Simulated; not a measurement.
A run for the program: R-RI-MP2/cc-pVQZ on C4H8 (SMILES C=CCC), a point of a torsion scan. Files ending in .json are basis or fitting sets from the Basis Set Exchange.

Input for the program:
```yaml
crystal:
  periodic: [false, false, false]
  atoms:
    - {symbol: C, position_ang: [1.33338239, 1.61500791, -0.73988464]}
    - {symbol: C, position_ang: [0.71385684, 0.48700791, -0.44975759]}
    - {symbol: C, position_ang: [-0.10114114, 0.25600794, 0.78269392]}
    - {symbol: C, position_ang: [-1.54677443, -0.09317878, 0.42987072]}
    - {symbol: H, position_ang: [1.29935678, 2.46576146, -0.07850739]}
    - {symbol: H, position_ang: [1.90501843, 1.73902882, -1.64410572]}
    - {symbol: H, position_ang: [0.76132458, -0.35191348, -1.13284907]}
    - {symbol: H, position_ang: [0.33571905, -0.57179475, 1.34937835]}
    - {symbol: H, position_ang: [-0.08002415, 1.14705693, 1.41294763]}
    - {symbol: H, position_ang: [-2.12761236, -0.26838400, 1.33248619]}
    - {symbol: H, position_ang: [-1.58389244, -0.99067540, -0.18396384]}
    - {symbol: H, position_ang: [-2.00674998, 0.72130761, -0.12535369]}
basis:
  gaussian:
    orbitals: cc-pVQZ
    fitting: {mean_field: def2-universal-JKFIT, correlation: cc-pVQZ-RIFIT.json}
magnetization: {spin_polarized: false}
correlation: {method: mp2, electrons: outside_noble_gas}
scf: {lower_state_search: off}
```

The head of its log:

```
WARN dft: RAYON_NUM_THREADS=2 ignored (pool sized by the plan → 2); use --threads N
Functional definition: HF
these checks for a lower state are left out or cut short: stability, starts, cluster_reference, orbital_swaps, neighbouring_geometries, increment
integrals: 0.72 GiB planned
444 factors; integrals over basis functions are off by at most 3.8e0 eV
mean field: 1.14 GiB planned
mean field evaluation 1: about -4246.2496 eV, gradient 3.5e1 eV
mean field evaluation 2: about -4249.2173 eV, gradient 1.3e1 eV
mean field evaluation 4: about -4249.7151 eV, gradient 8.7e-1 eV
mean field -4249.71744188 eV, -156.1742354273 hartree, gradient 1.5e-6 eV, S^2 0.000000; 0 other end points of the search recorded, 0 dependent functions left out
4 core orbitals not correlated
968 factors; their error is unknown
reference -4249.71744188 eV, -156.1742354273 hartree; 12, 12 occupied and 444, 444 virtual orbitals, 968 factors
```

### Question
Predict the final total energy.

### Answer
-156.8992 hartree.
